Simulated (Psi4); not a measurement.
Psi4 input (wB97X-D/6-311+G**):

```
memory 1500 MB

molecule {
1 1
N     0.00000000    0.00000000    0.00000000
O     0.00000000    0.00000000    1.11537500
O    -0.00000000   -0.00000000   -1.11537500
symmetry c1
no_reorient
no_com
}

set {
  basis 6-311+G**
  reference rks
  scf_type pk
  dft_radial_points 99
  dft_spherical_points 590
  e_convergence 1e-8
  d_convergence 1e-7
  maxiter 150
}

e = energy('wb97x-d')
print_out(f'\nFINAL {e:.10f} DIPOLE {variable("CURRENT DIPOLE")[0]:.6f} {variable("CURRENT DIPOLE")[1]:.6f} {variable("CURRENT DIPOLE")[2]:.6f}\n')
```

From the output:

```
    Doubly Occupied:

       1A    -19.777495     2A    -19.777461     3A    -15.113227
       4A     -1.830314     5A     -1.720033     6A     -1.104169
       7A     -1.082183     8A     -1.082183     9A     -1.035987
      10A     -0.846746    11A     -0.846746

    Virtual:

      12A     -0.333027    13A     -0.333027    14A     -0.199037
      15A     -0.053642    16A     -0.053642    17A     -0.052459
      18A     -0.044898    19A      0.038373    20A      0.060903
      21A      0.060903    22A      0.115159    23A      0.155825
      24A      0.155825    25A      0.175413    26A      0.225574
      27A      0.469190    28A      0.482835    29A      0.482835
      30A      0.721275    31A      0.742644    32A      0.773422
      33A      0.773422    34A      0.909059    35A      0.909059
      36A      0.909787    37A      0.982255    38A      1.236166
      39A      1.411898    40A      1.411898    41A      1.419337
      42A      1.419337    43A      1.676869    44A      2.424130
      45A      2.424130    46A      2.559104    47A      2.559105
      48A      2.591317    49A      2.591317    50A      2.770681
      51A      3.478596    52A      3.478596    53A      3.485407
      54A      3.485407    55A      3.488681    56A      3.841592
      57A      4.079696    58A      4.706385    59A      4.706385
      60A      4.781965    61A      4.781965    62A      5.338206
      63A      5.655470    64A     35.532708    65A     49.693557
      66A     49.814703

    Final Occupation by Irrep:
              A
    DOCC [    11 ]
    NA   [    11 ]
    NB   [    11 ]

  @RKS Final Energy:  -204.70711323073124

   => Energetics <=

    Nuclear Repulsion Energy =             68.3191916050476351
    One-Electron Energy =                -406.2011671318252297
    Two-Electron Energy =                 149.8490104860586598
    DFT Exchange-Correlation Energy =     -16.6741084358601839
    Empirical Dispersion Energy =          -0.0000397541521365
    VV10 Nonlocal Energy =                  0.0000000000000000
    Total Energy =                       -204.7071132307312382

Computation Completed

Properties will be evaluated at   0.000000,   0.000000,   0.000000 [a0]

Properties computed using the SCF density matrix

 Multipole Moments:

 ------------------------------------------------------------------------------------
     Multipole            Electronic (a.u.)      Nuclear  (a.u.)        Total (a.u.)
 ------------------------------------------------------------------------------------

 L = 1.  Multiply by 2.5417464519 to convert [e a0] to [Debye]
 Dipole X            :          0.0000000            0.0000000            0.0000000
 Dipole Y            :         -0.0000000            0.0000000           -0.0000000
 Dipole Z            :         -0.0000000            0.0000000           -0.0000000
 Magnitude           :                                                    0.0000000

 ------------------------------------------------------------------------------------

FINAL -204.7071132307 DIPOLE 0.000000 -0.000000 -0.000000

*** Psi4 exiting successfully. Buy a developer a beer!
```

The dipole moment of an ion depends on the origin.

The geometry given is a B3LYP-D3(BJ)/def2-TZVP minimum.
